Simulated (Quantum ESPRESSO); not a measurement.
Field gradients of K3BiCl6 from the PAW reconstruction of the field gradient on a scalar-relativistic PBE ground state (a modified build of Quantum ESPRESSO, JTH datasets). The input of pw.x:

```
&CONTROL
  calculation = 'scf'
  prefix = 'x'
  pseudo_dir = './pseudo'
  outdir = './out'
  tprnfor = .true.
/
&SYSTEM
  ibrav = 0
  nat = 10
  ntyp = 3
  ecutwfc = 50
  ecutrho = 200
  occupations = 'fixed'
  nbnd = 46
/
&ELECTRONS
  conv_thr = 1e-11
/
ATOMIC_SPECIES
K 39.098 K.GGA_PBE-JTH.UPF
Bi 208.980 Bi.GGA_PBE-JTH.UPF
Cl 35.450 Cl.GGA_PBE-JTH.UPF
CELL_PARAMETERS angstrom
    0.000000000000     5.676699950000     5.508085100000
    5.676699950000    -0.000000000000     5.508085100000
    5.676699950000     5.676699950000     0.000000000000
ATOMIC_POSITIONS crystal
K      0.750000000000     0.750000000000     0.750000000000
K      0.250000000000     0.250000000000     0.250000000000
K      0.500000000000     0.500000000000     0.500000000000
Bi    -0.000000000000    -0.000000000000     0.000000000000
Cl     0.761199925300     0.238800074700     0.238800074700
Cl     0.238800074700     0.761199925300     0.761199925300
Cl     0.238800074700     0.761199925300     0.238800074700
Cl     0.761199925300     0.238800074700     0.761199925300
Cl     0.241859355600     0.241859355600     0.758140644400
Cl     0.758140644400     0.758140644400     0.241859355600
K_POINTS automatic
4 4 4 0 0 0
```
The cell was made here from a computed Materials Project entry: strained by -2 % along the cube axis and by +1 % across it, atoms relaxed (PBE without dispersion, pw.x of Quantum ESPRESSO, symmetry kept). The parent is K3BiCl6 in Fm-3m; whether this form has been observed was not checked. Stability against distortions was not tested.

Vzz is the sum of three terms, each taken along its main axis: the smooth valence density, the ions (nucleus and frozen core) with the augmentation charges of all other spheres, and the all-electron minus smooth density in the atom's own sphere. The split hangs on the datasets.  Cores are frozen. Against all-electron runs on small test molecules, this scheme's |Vzz| missed by +10 % on K, −3 to −9 % on Cl. Bi had no test against all-electron runs. Spin–orbit coupling is left out, a limit on Bi.

```tsv
site	smooth valence density	ions and other spheres	own sphere	Vzz (a.u.)
K2 (atom 3)	-0.033	0.027	…	…
Bi (atom 4)	-0.016	0.015	…	…
Cl1 (atoms 5, 6, 7, 8)	-0.121	0.182	…	…
Cl2 (atoms 9, 10)	-0.144	0.202	…	…
```

Problem. Complete the blanks.

Solution. 
- K2 (atom 3), own sphere: -0.090
- K2 (atom 3), Vzz (a.u.): -0.096
- Bi (atom 4), own sphere: -0.519
- Bi (atom 4), Vzz (a.u.): -0.520
- Cl1 (atoms 5, 6, 7, 8), own sphere: 0.759
- Cl1 (atoms 5, 6, 7, 8), Vzz (a.u.): 0.820
- Cl2 (atoms 9, 10), own sphere: 0.721
- Cl2 (atoms 9, 10), Vzz (a.u.): 0.779
